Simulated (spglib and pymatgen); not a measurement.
## FeCoP: one structure

Space group Pnma (No. 62); a = 5.7116 Å, b = 3.5270 Å, c = 6.5253 Å, α = β = γ = 90.00°

```csv
atom,site,symmetry,x,y,z
Fe,4c,.m.,0.0302,0.2500,0.8381
Co,4c,.m.,0.1391,0.2500,0.4321
P,4c,.m.,0.2571,0.2500,0.1187
```

Q: Which reflections appear in the electron diffraction pattern down [011]?

A: one of each Friedel pair, out to 0.93 1/Å (kinematic intensities, thin crystal, no double diffraction; above 0.5 % of the strongest):

```tsv
hkl	g (1/Å)	d (Å)	I (%)
0 1 -1	0.322	3.103	1.1
2 1 -1	0.476	2.101	100
2 -1 1	0.476	2.101	100
3 1 -1	0.616	1.623	15
3 -1 1	0.616	1.623	15
0 2 -2	0.645	1.551	2.1
400	0.700	1.428	4.3
2 2 -2	0.734	1.363	7.7
2 -2 2	0.734	1.363	7.7
4 1 -1	0.771	1.297	7.2
4 -1 1	0.771	1.297	7.2
3 2 -2	0.831	1.203	37
3 -2 2	0.831	1.203	37
5 1 -1	0.933	1.072	38
5 -1 1	0.933	1.072	38
```

Coordinates from mp-1095664 of the Materials Project (computed, not measured). (spglib and pymatgen; tolerance 0.01 Å.)
